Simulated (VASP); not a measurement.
# NbCd3: convergence with the k-mesh and smearing, part 2 of 3

A convergence test on NbCd3: the k-mesh and smearing. The atoms are off their equilibrium sites, so that forces can be compared too. The series runs use PBEsol. The atoms of the start are displaced at random from the sites of a Pm-3m cell.

VASP 6.6.1; PBEsol; plane waves and PAW (Nb_sv, Cd).

Still holding for the runs below: This run has no spin polarisation. Its electron count is odd, so without a moment it is a metal by construction.

So far. Step 6 (K-mesh: 6 6 6): Against the run before the energy moves by -3.64 meV an atom and the pressure by -0.09 GPa, after 12 cycles in 17 s.

### 7. K-mesh: 8 8 8

INCAR

```
SYSTEM = NbCd3
PREC = Accurate
ENCUT = 400
EDIFF = 1E-06
NELM = 100
ISMEAR = -1
SIGMA = 0.05
LREAL = .FALSE.
ALGO = Normal
GGA = PS
NBANDS = 30
LASPH = .TRUE.
LORBIT = 11
LWAVE = .FALSE.
LCHARG = .FALSE.
KPAR = 4
ISIF = 2
```

POSCAR

```
NbCd3
1.0
    4.2150000000      0.0000000000      0.0000000000
    0.0000000000      4.2150000000      0.0000000000
    0.0000000000      0.0000000000      4.2150000000
Nb Cd
1 3
Direct
    0.0091940000     -0.0036150000     -0.0189030000
   -0.0081650000      0.5029060000      0.4987420000
    0.5017500000     -0.0023330000      0.5085070000
    0.5089570000      0.4924370000     -0.0073160000
```

KPOINTS

```
Automatic mesh
0
Gamma
8 8 8
0 0 0
```

Potentials, in the order of the species: Nb_sv and Cd (PBE family, release 64).

Started as:

```sh
> mpirun -np 4 vasp_std
```

Output:

```text
[... set-up lines as in an earlier step ...]
 entering main loop
       N       E                     dE             d eps       ncg     rms          rms(c)
DAV:   1     0.396532957424E+03    0.39653E+03   -0.22773E+04 15600   0.138E+03
DAV:   2     0.212953217028E+01   -0.39440E+03   -0.38427E+03 16914   0.455E+02
DAV:   3    -0.144687259888E+02   -0.16598E+02   -0.16131E+02 23916   0.910E+01
DAV:   4    -0.150166942663E+02   -0.54797E+00   -0.54448E+00 22026   0.130E+01
[...]
DAV:  10    -0.140656763531E+02    0.20320E-05   -0.71822E-04 17874   0.194E-01    0.360E-02
DAV:  11    -0.140656789750E+02   -0.26219E-05   -0.33432E-05 21294   0.461E-02    0.116E-02
DAV:  12    -0.140656795431E+02   -0.56812E-06   -0.35229E-06 14036   0.158E-02
   1 F= -.14065680E+02 E0= -.14057743E+02  d E =-.158725E-01
```

The job ended after 36 s (4 MPI ranks of Intel Xeon 6975P-C (Granite Rapids), shared host; peak memory 1.7 GiB; 2 min of CPU time).

From OUTCAR (step 7):

```text
  Total        0.7292672      0.6440333      0.6692448      0.0024624      0.0715134     -0.1018075
  in kB       15.6028710     13.7792682     14.3186761      0.0526843      1.5300479     -2.1781996
  external PRESSURE =      14.5669384 kB  Pullay stress =       0.0000000 kB

 POSITION                                       TOTAL-FORCE (eV/Angst)
 -----------------------------------------------------------------------------------
      0.03875      4.19976      4.13532        -0.169562      0.050391      0.827095
      4.18058      2.11975      2.10220         0.332337     -0.141456     -0.420949
      2.11488      4.20517      2.14336         0.001296     -0.001922     -0.639350
      2.14525      2.07562      4.18416        -0.164070      0.092987      0.233204
 -----------------------------------------------------------------------------------
    total drift:                               -0.000300      0.000203     -0.000701

  FREE ENERGIE OF THE ION-ELECTRON SYSTEM (eV)
  ---------------------------------------------------
  free  energy   TOTEN  =       -14.0656795431 eV

  energy  without entropy=      -14.0498070436  energy(sigma->0) =      -14.05774329

[... 1 part as in an earlier step ...]

[... 2 further parts left out ...]
[key lines of the parts left out:]
E-fermi :   5.0755
```

Against the run before the energy moves by -4.76 meV an atom and the pressure by -0.03 GPa, after 12 cycles in 36 s.

### 8. K-mesh: 10 10 10

INCAR is that of step 7.

POSCAR is that of step 7.

KPOINTS

```
Automatic mesh
0
Gamma
10 10 10
0 0 0
```

Started as:

```sh
> mpirun -np 4 vasp_std
```

Output:

```text
[... set-up lines as in an earlier step ...]
 entering main loop
       N       E                     dE             d eps       ncg     rms          rms(c)
DAV:   1     0.396798665432E+03    0.39680E+03   -0.22777E+04 30240   0.138E+03
DAV:   2     0.206013963951E+01   -0.39474E+03   -0.38453E+03 32808   0.456E+02
DAV:   3    -0.144719915508E+02   -0.16532E+02   -0.16063E+02 46284   0.908E+01
DAV:   4    -0.150206101552E+02   -0.54862E+00   -0.54490E+00 42324   0.130E+01
[...]
DAV:  10    -0.140687173607E+02    0.39868E-05   -0.73327E-04 34566   0.195E-01    0.373E-02
DAV:  11    -0.140687213648E+02   -0.40041E-05   -0.34155E-05 41966   0.460E-02    0.110E-02
DAV:  12    -0.140687219481E+02   -0.58327E-06   -0.36968E-06 28588   0.165E-02
   1 F= -.14068722E+02 E0= -.14062725E+02  d E =-.119945E-01
```

The job ended after 63 s (4 MPI ranks; peak memory 2.7 GiB).

OUTCAR, selected parts (step 8):

```text
  Total        0.7228900      0.6380374      0.6678996      0.0023712      0.0714060     -0.1019507
  in kB       15.4664303     13.6509844     14.2898943      0.0507329      1.5277516     -2.1812642
  external PRESSURE =      14.4691030 kB  Pullay stress =       0.0000000 kB

 POSITION                                       TOTAL-FORCE (eV/Angst)
 -----------------------------------------------------------------------------------
      0.03875      4.19976      4.13532        -0.169695      0.050354      0.824755
      4.18058      2.11975      2.10220         0.332465     -0.141093     -0.419991
      2.11488      4.20517      2.14336         0.001108     -0.001889     -0.637661
      2.14525      2.07562      4.18416        -0.163878      0.092627      0.232897
 -----------------------------------------------------------------------------------
    total drift:                               -0.000291      0.000198     -0.000542

  FREE ENERGIE OF THE ION-ELECTRON SYSTEM (eV)
  ---------------------------------------------------
  free  energy   TOTEN  =       -14.0687219481 eV

  energy  without entropy=      -14.0567274795  energy(sigma->0) =      -14.06272471

[... 1 part as in an earlier step ...]

[... 2 further parts left out ...]
[key lines of the parts left out:]
E-fermi :   5.0753
```

Against the run before the energy moves by -1.25 meV an atom and the pressure by -0.01 GPa, after 12 cycles in 63 s.

### 9. The k-mesh series as a table

This step: convergence of PBEsol results with the mesh; plane waves and PAW (VASP 6.6.1).

Derived from the runs above.

Differences are taken from the run with 10 10 10. Results of the series, by row:

```csv
setting,status,energy less the reference (meV/atom),pressure (GPa),largest force difference (meV/Å),SCF cycles,wall time (s)
2 2 2,converged,-8.014,1.119,37.34,13,2.6
3 3 3,converged,23.45,1.591,32.75,12,3.6
4 4 4,converged,1.626,1.413,12.56,13,7.2
5 5 5,converged,9.644,1.585,8.436,13,10.8
6 6 6,converged,6.003,1.49,3.355,12,16.8
8 8 8,converged,1.245,1.457,2.34,12,36
10 10 10,converged,0,1.447,0,12,63
```

### 10. Smearing: ISMEAR = 0, SIGMA = 0.01

This step: PBEsol; plane waves and PAW (Nb_sv, Cd) (VASP 6.6.1).

Smearing steadies the sum over the Fermi surface at the price of an entropy term.

Changes to INCAR since step 8:

```diff
@@ -5,4 +5,4 @@
 NELM = 100
-ISMEAR = -1
-SIGMA = 0.05
+ISMEAR = 0
+SIGMA = 0.01
 LREAL = .FALSE.
```

POSCAR is that of step 8.

KPOINTS

```
Automatic mesh
0
Gamma
5 5 5
0 0 0
```

Started as:

```sh
> mpirun -np 4 vasp_std
```

Output:

```text
[... set-up lines as in an earlier step ...]
 entering main loop
       N       E                     dE             d eps       ncg     rms          rms(c)
DAV:   1     0.397434473652E+03    0.39743E+03   -0.22765E+04  3780   0.138E+03
DAV:   2     0.235551952280E+01   -0.39508E+03   -0.38476E+03  4092   0.455E+02
DAV:   3    -0.143889027318E+02   -0.16744E+02   -0.16262E+02  5718   0.917E+01
DAV:   4    -0.149547896170E+02   -0.56589E+00   -0.56089E+00  5310   0.134E+01
DAV:   5    -0.149682429952E+02   -0.13453E-01   -0.13439E-01  5498   0.187E+00    0.103E+01
DAV:   6    -0.141359417570E+02    0.83230E+00   -0.22682E+00  4912   0.134E+01    0.613E+00
DAV:   7    -0.140474271160E+02    0.88515E-01   -0.33353E-01  4836   0.418E+00    0.416E+00
DAV:   8    -0.140185343497E+02    0.28893E-01   -0.11465E-01  4854   0.242E+00    0.126E+00
DAV:   9    -0.140161245414E+02    0.24098E-02   -0.76928E-03  4784   0.726E-01    0.247E-01
DAV:  10    -0.140160617378E+02    0.62804E-04   -0.23089E-03  5114   0.295E-01    0.634E-02
DAV:  11    -0.140160009686E+02    0.60769E-04   -0.17901E-04  5498   0.966E-02    0.278E-02
DAV:  12    -0.140160028569E+02   -0.18882E-05   -0.39801E-05  5026   0.342E-02    0.907E-03
DAV:  13    -0.140160032707E+02   -0.41378E-06   -0.50655E-06  3780   0.164E-02
   1 F= -.14016003E+02 E0= -.14015387E+02  d E =-.123210E-02
```

Run time: 10 s. Hardware: 4 MPI ranks; peak memory 0.84 GiB; 36 s of CPU time.

Parts of OUTCAR (step 10):

```text
   NELECT =      49.0000    total number of electrons

 E-fermi :   4.9068

 k-point     1 :       0.0000    0.0000    0.0000
  band No.  band energies     occupation
    ...
     18      -2.4033      2.00000
     19      -2.3981      2.00000
     20      -2.3944      2.00000
     21       4.1085      2.00000
     22       4.1437      2.00000
     23       5.2778      0.00000
     24       5.2831      0.00000
     25       5.3355      0.00000
     26       6.3684      0.00000
     27       6.3697      0.00000
    ...

  Total        0.7848846      0.6920325      0.7117338      0.0015815      0.0595512     -0.0931819
  in kB       16.7928203     14.8062245     15.2277398      0.0338370      1.2741138     -1.9936527
  external PRESSURE =      15.6089282 kB  Pullay stress =       0.0000000 kB

 POSITION                                       TOTAL-FORCE (eV/Angst)
 -----------------------------------------------------------------------------------
      0.03875      4.19976      4.13532        -0.156419      0.044362      0.828646
      4.18058      2.11975      2.10220         0.322408     -0.118164     -0.436894
      2.11488      4.20517      2.14336        -0.006632     -0.001019     -0.627390
      2.14525      2.07562      4.18416        -0.159357      0.074821      0.235638
 -----------------------------------------------------------------------------------
    total drift:                               -0.000255      0.000257      0.000393

  FREE ENERGIE OF THE ION-ELECTRON SYSTEM (eV)
  ---------------------------------------------------
  free  energy   TOTEN  =       -14.0160032707 eV

  energy  without entropy=      -14.0147711728  energy(sigma->0) =      -14.01538722

[... 7 parts as in an earlier step ...]

[... 10 further parts left out ...]
```

The k-mesh is coarse for a metal.

Numbers from this step:

```
electronic steps        : 13
irreducible k points    : 63
free energy (TOTEN)     : -14.02 eV
energy at zero smearing : -14.02 eV
Fermi energy            : 4.907 eV
pressure                : 1.561 GPa
```

The series starts at -3.5038 eV an atom and 1.56 GPa, after 13 cycles in 10 s. The entropy term T·S comes to 0.31 meV an atom in size.

### 11. Smearing: ISMEAR = 0, SIGMA = 0.05

Changes to INCAR since step 10:

```diff
@@ -6,3 +6,3 @@
 ISMEAR = 0
-SIGMA = 0.01
+SIGMA = 0.05
 LREAL = .FALSE.
```

POSCAR is that of step 10.

KPOINTS is that of step 10.

Started as:

```sh
> mpirun -np 4 vasp_std
```

Output:

```text
[... set-up lines as in an earlier step ...]
 entering main loop
       N       E                     dE             d eps       ncg     rms          rms(c)
DAV:   1     0.397432597833E+03    0.39743E+03   -0.22765E+04  3780   0.138E+03
DAV:   2     0.235476755113E+01   -0.39508E+03   -0.38479E+03  4092   0.455E+02
DAV:   3    -0.143939254384E+02   -0.16749E+02   -0.16267E+02  5718   0.917E+01
DAV:   4    -0.149605192884E+02   -0.56659E+00   -0.56189E+00  5310   0.134E+01
[...]
DAV:  11    -0.140228834599E+02    0.31587E-04   -0.15151E-04  5380   0.810E-02    0.164E-02
DAV:  12    -0.140228864147E+02   -0.29549E-05   -0.81320E-06  3624   0.205E-02    0.506E-03
DAV:  13    -0.140228863234E+02    0.91290E-07   -0.53460E-07  2478   0.574E-03
   1 F= -.14022886E+02 E0= -.14017863E+02  d E =-.100472E-01
```

Wall time 9.8 s (4 MPI ranks); peak memory 0.82 GiB.

Parts of OUTCAR (step 11):

```text
  Total        0.7797321      0.6835640      0.7363661      0.0022582      0.0729976     -0.0974290
  in kB       16.6825817     14.6250384     15.7547545      0.0483142      1.5618041     -2.0845209
  external PRESSURE =      15.6874582 kB  Pullay stress =       0.0000000 kB

 POSITION                                       TOTAL-FORCE (eV/Angst)
 -----------------------------------------------------------------------------------
      0.03875      4.19976      4.13532        -0.159654      0.049298      0.829399
      4.18058      2.11975      2.10220         0.323058     -0.130246     -0.433730
      2.11488      4.20517      2.14336        -0.006111     -0.001548     -0.633188
      2.14525      2.07562      4.18416        -0.157294      0.082496      0.237519
 -----------------------------------------------------------------------------------
    total drift:                               -0.000287      0.000246      0.000261

  FREE ENERGIE OF THE ION-ELECTRON SYSTEM (eV)
  ---------------------------------------------------
  free  energy   TOTEN  =       -14.0228863234 eV

  energy  without entropy=      -14.0128391089  energy(sigma->0) =      -14.01786272

[... 2 parts as in an earlier step ...]

[... 1 further part left out ...]
[key lines of the parts left out:]
E-fermi :   4.9183
```

Against the run before the energy at zero width moves by -0.62 meV an atom and the pressure by +0.01 GPa, after 13 cycles in 9.8 s. The entropy term T·S comes to 2.51 meV an atom in size.

### 12. Smearing: ISMEAR = 0, SIGMA = 0.1

Changes to INCAR since step 11:

```diff
@@ -6,3 +6,3 @@
 ISMEAR = 0
-SIGMA = 0.05
+SIGMA = 0.1
 LREAL = .FALSE.
```

POSCAR is that of step 11.

KPOINTS is that of step 11.

Started as:

```sh
> mpirun -np 4 vasp_std
```

Output:

```text
[... set-up lines as in an earlier step ...]
 entering main loop
       N       E                     dE             d eps       ncg     rms          rms(c)
DAV:   1     0.397428961266E+03    0.39743E+03   -0.22765E+04  3780   0.138E+03
DAV:   2     0.235309689631E+01   -0.39508E+03   -0.38478E+03  4092   0.455E+02
DAV:   3    -0.144045006127E+02   -0.16758E+02   -0.16271E+02  5718   0.917E+01
DAV:   4    -0.149712924810E+02   -0.56679E+00   -0.56247E+00  5310   0.134E+01
[...]
DAV:  11    -0.140336404730E+02    0.12104E-04   -0.74676E-05  5266   0.628E-02    0.133E-02
DAV:  12    -0.140336424100E+02   -0.19370E-05   -0.61280E-06  3432   0.180E-02    0.589E-03
DAV:  13    -0.140336424910E+02   -0.80982E-07   -0.40294E-07  2448   0.521E-03
   1 F= -.14033642E+02 E0= -.14022218E+02  d E =-.228483E-01
```

The job ended after 9.4 s (4 MPI ranks; peak memory 0.82 GiB).

Parts of OUTCAR (step 12):

```text
  Total        0.7823388      0.6924793      0.7336262      0.0021495      0.0729263     -0.0990531
  in kB       16.7383536     14.8157836     15.6961328      0.0459895      1.5602778     -2.1192689
  external PRESSURE =      15.7500900 kB  Pullay stress =       0.0000000 kB

 POSITION                                       TOTAL-FORCE (eV/Angst)
 -----------------------------------------------------------------------------------
      0.03875      4.19976      4.13532        -0.161095      0.049835      0.826862
      4.18058      2.11975      2.10220         0.323908     -0.135687     -0.428352
      2.11488      4.20517      2.14336        -0.002579     -0.001483     -0.636578
      2.14525      2.07562      4.18416        -0.160234      0.087335      0.238068
 -----------------------------------------------------------------------------------
    total drift:                               -0.000293      0.000240      0.000147

  FREE ENERGIE OF THE ION-ELECTRON SYSTEM (eV)
  ---------------------------------------------------
  free  energy   TOTEN  =       -14.0336424910 eV

  energy  without entropy=      -14.0107941777  energy(sigma->0) =      -14.02221833

[... 2 parts as in an earlier step ...]

[... 1 further part left out ...]
[key lines of the parts left out:]
E-fermi :   4.9328
```

Against the run before the energy at zero width moves by -1.09 meV an atom and the pressure by +0.01 GPa, after 13 cycles in 9.4 s. The entropy term T·S comes to 5.71 meV an atom in size.

### 13. Smearing: ISMEAR = 0, SIGMA = 0.2

Changes to INCAR since step 12:

```diff
@@ -6,3 +6,3 @@
 ISMEAR = 0
-SIGMA = 0.1
+SIGMA = 0.2
 LREAL = .FALSE.
```

POSCAR is that of step 12.

KPOINTS is that of step 12.

Started as:

```sh
> mpirun -np 4 vasp_std
```

Output:

```text
[... set-up lines as in an earlier step ...]
 entering main loop
       N       E                     dE             d eps       ncg     rms          rms(c)
DAV:   1     0.397418937152E+03    0.39742E+03   -0.22765E+04  3780   0.138E+03
DAV:   2     0.234691648214E+01   -0.39507E+03   -0.38478E+03  4092   0.455E+02
DAV:   3    -0.144302782605E+02   -0.16777E+02   -0.16284E+02  5718   0.917E+01
DAV:   4    -0.149967888737E+02   -0.56651E+00   -0.56228E+00  5310   0.134E+01
[...]
DAV:  11    -0.140590148322E+02    0.27348E-06   -0.38183E-05  5078   0.499E-02    0.122E-02
DAV:  12    -0.140590159574E+02   -0.11252E-05   -0.64990E-06  4126   0.188E-02    0.841E-03
DAV:  13    -0.140590161102E+02   -0.15279E-06   -0.47110E-07  2438   0.606E-03
   1 F= -.14059016E+02 E0= -.14031387E+02  d E =-.552583E-01
```

Elapsed: 9.6 s, on 4 MPI ranks; peak memory 0.82 GiB.

OUTCAR, selected parts (step 13):

```text
  Total        0.7981468      0.7143373      0.7411221      0.0020094      0.0722588     -0.1003052
  in kB       17.0765687     15.2834430     15.8565110      0.0429926      1.5459976     -2.1460570
  external PRESSURE =      16.0721743 kB  Pullay stress =       0.0000000 kB

 POSITION                                       TOTAL-FORCE (eV/Angst)
 -----------------------------------------------------------------------------------
      0.03875      4.19976      4.13532        -0.161826      0.049780      0.820435
      4.18058      2.11975      2.10220         0.325793     -0.138669     -0.422635
      2.11488      4.20517      2.14336        -0.001072     -0.001446     -0.636242
      2.14525      2.07562      4.18416        -0.162894      0.090335      0.238441
 -----------------------------------------------------------------------------------
    total drift:                               -0.000265      0.000234      0.000076

  FREE ENERGIE OF THE ION-ELECTRON SYSTEM (eV)
  ---------------------------------------------------
  free  energy   TOTEN  =       -14.0590161102 eV

  energy  without entropy=      -14.0037578470  energy(sigma->0) =      -14.03138698

[... 2 parts as in an earlier step ...]

[... 1 further part left out ...]
[key lines of the parts left out:]
E-fermi :   4.9810
```

Against the run before the energy at zero width moves by -2.29 meV an atom and the pressure by +0.03 GPa, after 13 cycles in 9.6 s. The entropy term T·S comes to 13.81 meV an atom in size.

### 14. Smearing: ISMEAR = 0, SIGMA = 0.5

Changes to INCAR since step 13:

```diff
@@ -6,3 +6,3 @@
 ISMEAR = 0
-SIGMA = 0.2
+SIGMA = 0.5
 LREAL = .FALSE.
```

POSCAR is that of step 13.

KPOINTS is that of step 13.

Started as:

```sh
> mpirun -np 4 vasp_std
```

Output:

```text
[... set-up lines as in an earlier step ...]
 entering main loop
       N       E                     dE             d eps       ncg     rms          rms(c)
DAV:   1     0.397359517951E+03    0.39736E+03   -0.22765E+04  3780   0.138E+03
DAV:   2     0.229952875075E+01   -0.39506E+03   -0.38484E+03  4092   0.455E+02
DAV:   3    -0.145331666745E+02   -0.16833E+02   -0.16317E+02  5718   0.917E+01
DAV:   4    -0.150990050965E+02   -0.56584E+00   -0.56180E+00  5310   0.134E+01
[...]
DAV:  10    -0.141660138885E+02   -0.10297E-05   -0.75503E-04  4424   0.195E-01    0.358E-02
DAV:  11    -0.141660175897E+02   -0.37012E-05   -0.31477E-05  5140   0.451E-02    0.104E-02
DAV:  12    -0.141660182118E+02   -0.62216E-06   -0.35869E-06  3642   0.162E-02
   1 F= -.14166018E+02 E0= -.14048122E+02  d E =-.235793E+00
```

Elapsed: 9 s, on 4 MPI ranks; peak memory 0.83 GiB; 34 s of CPU time.

From OUTCAR (step 14):

```text
  Total        0.8832182      0.7978749      0.8321116      0.0024160      0.0720161     -0.1021625
  in kB       18.8966956     17.0707513     17.8032548      0.0516905      1.5408049     -2.1857942
  external PRESSURE =      17.9235672 kB  Pullay stress =       0.0000000 kB

 POSITION                                       TOTAL-FORCE (eV/Angst)
 -----------------------------------------------------------------------------------
      0.03875      4.19976      4.13532        -0.162722      0.049580      0.815853
      4.18058      2.11975      2.10220         0.327847     -0.141166     -0.417819
      2.11488      4.20517      2.14336         0.000212     -0.001475     -0.636124
      2.14525      2.07562      4.18416        -0.165337      0.093060      0.238090
 -----------------------------------------------------------------------------------
    total drift:                               -0.000310      0.000223     -0.000611

  FREE ENERGIE OF THE ION-ELECTRON SYSTEM (eV)
  ---------------------------------------------------
  free  energy   TOTEN  =       -14.1660182118 eV

  energy  without entropy=      -13.9302253865  energy(sigma->0) =      -14.04812180

[... 2 parts as in an earlier step ...]

[... 1 further part left out ...]
[key lines of the parts left out:]
E-fermi :   5.1421
```

Against the run before the energy at zero width moves by -4.18 meV an atom and the pressure by +0.19 GPa, after 12 cycles in 9 s. The entropy term T·S comes to 58.95 meV an atom in size.

(Part 2 of 3 ends here.)

[Lines on the potential files, build, host, timing and source positions are cut from VASP's logs without a mark.]

[Logs are printed without paths, hosts, clocks, repeated set-up lines and the standing remarks that a program may print on its own settings, such as how far it seeks lower states.]

[Hosts, paths, dates, database ids (printed as entryN), source tags and the programs' standing remarks are cut or masked in the printed files.]

[A measured line is paired with the nearest computed mode of its activity, which favours agreement.]

[In band tables of VASP the shares of atoms and orbitals are scaled to a sum of 1 inside the atoms' spheres.]
